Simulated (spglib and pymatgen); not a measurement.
# Er7(TeRh)2 in Imm2

```cif
data_Er14Rh4Te4
_chemical_formula_sum 'Er14 Te4 Rh4'
_space_group_name_H-M_alt 'Imm2'
_space_group_IT_number 44
_space_group_name_Hall 'I 2 -2'
_cell_length_a 3.88695
_cell_length_b 15.67157
_cell_length_c 9.47149
_cell_angle_alpha 90.000
_cell_angle_beta 90.000
_cell_angle_gamma 90.000
loop_
_space_group_symop_operation_xyz
  'x, y, z'
  '-x, -y, z'
  '-x, y, z'
  'x, -y, z'
  'x+1/2, y+1/2, z+1/2'
  '-x+1/2, -y+1/2, z+1/2'
  '-x+1/2, y+1/2, z+1/2'
  'x+1/2, -y+1/2, z+1/2'
loop_
_atom_site_label
_atom_site_type_symbol
_atom_site_symmetry_multiplicity
_atom_site_Wyckoff_symbol
_atom_site_fract_x
_atom_site_fract_y
_atom_site_fract_z
_atom_site_occupancy
Er1 Er 4 d 0.00000 0.13154 0.41493 1
Er2 Er 4 d 0.50000 0.18385 0.12399 1
Er3 Er 4 d 0.00000 0.35398 0.26672 1
Er4 Er 2 a 0.00000 0.00000 0.99927 1
Te1 Te 2 b 0.50000 0.00000 0.26423 1
Te2 Te 2 a 0.00000 0.00000 0.66119 1
Rh1 Rh 4 d 0.00000 0.23761 0.92745 1
```

Problem. Do the factor-group analysis of the Γ-point phonons.

Solution. Point group mm2, 11 atoms in the primitive cell, 33 modes. Γ = 11A1 + 4A2 + 7B1 + 11B2. Acoustic: A1 + B1 + B2. IR active: 10A1 + 6B1 + 10B2. Raman active: 10A1 + 4A2 + 6B1 + 10B2. Silent: none. (Labels as in phonopy's character tables, standard setting.)

Coordinates from mp-1205489 of the Materials Project (computed, not measured). Analysis: spglib and pymatgen, 0.01 Å.
